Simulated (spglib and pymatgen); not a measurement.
Space group Cmme (No. 67); a = 3.691 Å, b = 4.786 Å, c = 4.804 Å, α = 90.00°, β = 90.00°, γ = 90.00°

```csv
atom,site,symmetry,x,y,z
Nb,4g,mm2,0.0000,0.2500,0.2688
H,4a,222,0.2500,0.0000,0.0000
```

List all atoms of the conventional cell.

8 atoms, in fractional coordinates:

| atom | x | y | z |
|---|---|---|---|
| Nb | 0.0000 | 0.2500 | 0.2688 |
| Nb | 0.0000 | 0.7500 | 0.7312 |
| Nb | 0.5000 | 0.2500 | 0.7312 |
| Nb | 0.5000 | 0.7500 | 0.2688 |
| H | 0.2500 | 0.0000 | 0.0000 |
| H | 0.2500 | 0.5000 | 0.0000 |
| H | 0.7500 | 0.0000 | 0.0000 |
| H | 0.7500 | 0.5000 | 0.0000 |

The structure is the DFT-relaxed one (GGA, GGA+U or r2SCAN) of Materials Project entry mp-1206371. (spglib and pymatgen; tolerance 0.01 Å.)
